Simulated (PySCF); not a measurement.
Gas-phase reaction: 2 MoO2(OH)2 + 2 F2 ⇌ Mo2O6 + 4 HF + 2 O

Method: PySCF energies plus ideal-gas RRHO corrections (1 bar). † marks an energy on the PBE0/def2-TZVP geometry and frequencies. CCSD(T) freezes the core. Open shells (unrestricted): O (multiplicity 3, electronic degeneracy 9); the rest are closed-shell singlets. Spin-orbit splitting is ignored; it lowers the true energy and changes the entropy of O. B3LYP is the form with VWN-RPA correlation. Mo: scalar-relativistic def2 core potential, no spin-orbit coupling. No R ln 2 is added for the mirror-image form of MoO2(OH)2. CCSD(T) isn't extrapolated to the basis-set limit. The harmonic model lacks anharmonicity and excited electronic states, which grow with temperature; levels with a mode under 35 cm⁻¹ are left out. Soft modes under 120 cm⁻¹ make the harmonic entropy rough for Mo2O6. Warning, large T1 diagnostic: Mo2O6, MoO2(OH)2 (CCSD(T)/def2-SVP†).

| level | ΔE electronic, kJ | ΔH°(298 K), kJ | ΔS°(298 K), J/K | ΔG°(1200 K), kJ |
|---|---|---|---|---|
| B3LYP/def2-TZVP† | 59 | 42 | 336 | -366 |
| CCSD(T)/def2-SVP† | -32 | -49 | 336 | -456 |
| HF/def2-TZVP† | -458 | -475 | 336 | -882 |
| M06-2X/def2-TZVP† | 29 | 12 | 336 | -395 |
| PBE0/def2-SVP† | 119 | 102 | 336 | -306 |
ΔH° is lowest at HF/def2-TZVP† and highest at PBE0/def2-SVP†. No reference value is set beside these.
